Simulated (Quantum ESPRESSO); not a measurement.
# Electric field gradients in KI (changed cell)

```
KI
1.0
    2.48753    -4.21267     0.00000
    2.48753     4.21267     0.00000
    0.00000     0.00000     8.85012
K I
2 2
Direct
  0.50000   0.50000   0.50000
  0.50000   0.50000   0.00000
  0.83606   0.16394   0.25000
  0.16394   0.83606   0.75000
```
The cell was made here from a computed Materials Project entry: strained by +2 % along the third axis of the standard frame and by -1 % across it, atoms relaxed (PBE without dispersion, pw.x of a modified build of Quantum ESPRESSO, symmetry kept). The parent is KI in Cmcm; whether this form has been observed was not checked. Stability against distortions was not tested.

Principal values are ordered |Vxx| ≤ |Vyy| ≤ |Vzz|, η = (Vxx − Vyy)/Vzz, and C_Q = eQVzz/h is given by its size. Cores are frozen. Against all-electron runs on small test molecules, this scheme's |Vzz| missed by +10 % on K. I had no test against all-electron runs. Spin–orbit coupling is left out, a limit on I. The structure is static (0 K, no zero-point motion).

Quadrupole moments taken as inputs (sizes, barn, from the tables of PySCF and pymatgen): ³⁹K 0.0585, ¹²⁷I 0.696.

Problem. What do the calculations give at each independent site (field gradients by the PAW reconstruction of the field gradient on a scalar-relativistic PBE ground state (Quantum ESPRESSO, JTH datasets), 20 Ha, k-mesh 5×5×3 through Γ)?

Solution. 
```json
[
 {"site": "K (atoms 1, 2)", "site symmetry": "2/m", "Vzz (10²¹ V/m²)": "-0.34", "η_Q": "0.27", "∣C_Q∣ (MHz)": "0.48 (³⁹K)"},
 {"site": "I (atoms 3, 4)", "site symmetry": "m2m", "Vzz (10²¹ V/m²)": "3.66", "η_Q": "0.28", "∣C_Q∣ (MHz)": "61.5 (¹²⁷I)"}
]
```
